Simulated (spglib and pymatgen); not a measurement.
Simulated powder pattern, Cu Kα, λ = 1.54184 Å (kinematic, ideal powder, no thermal factors, no anomalous dispersion; the 14 strongest lines at most, above 1 %, up to 2θ = 90°):

```csv
2θ (°),I/Imax (%)
26.43,31
26.44,14
33.47,40
34.24,100
34.25,41
39.36,28
40.94,42
40.97,65
49.40,13
54.41,22
58.10,18
66.07,27
70.28,12
73.52,17
```

Q: To which candidate does the pattern belong?
(A) SmMgPt, P-62m (No. 189), a = b = 7.4466 Å, c = 4.1146 Å, α = β = 90.00°, γ = 120.00°
(B) SmSiPt3, P4mm (No. 99), a = b = 4.0651 Å, c = 5.4611 Å, α = β = γ = 90.00°
(C) SmGePt, Pnma (No. 62), a = 7.1985 Å, b = 4.4085 Å, c = 7.6291 Å, α = β = γ = 90.00°
(D) SmGe2Pt, Immm (No. 71), a = 4.4014 Å, b = 8.7552 Å, c = 16.4342 Å, α = β = γ = 90.00°

A: C, SmGePt, Pnma (No. 62), a = 7.1985 Å, b = 4.4085 Å, c = 7.6291 Å, α = β = γ = 90.00°

Other candidates: SmSiPt3, DFT-relaxed, Materials Project mp-1207210; SmGe2Pt, DFT-relaxed, Materials Project mp-1005755; SmMgPt, DFT-relaxed, Materials Project mp-16645.

Structure: Materials Project mp-20293, relaxed with DFT. Analysis: spglib and pymatgen, 0.01 Å.
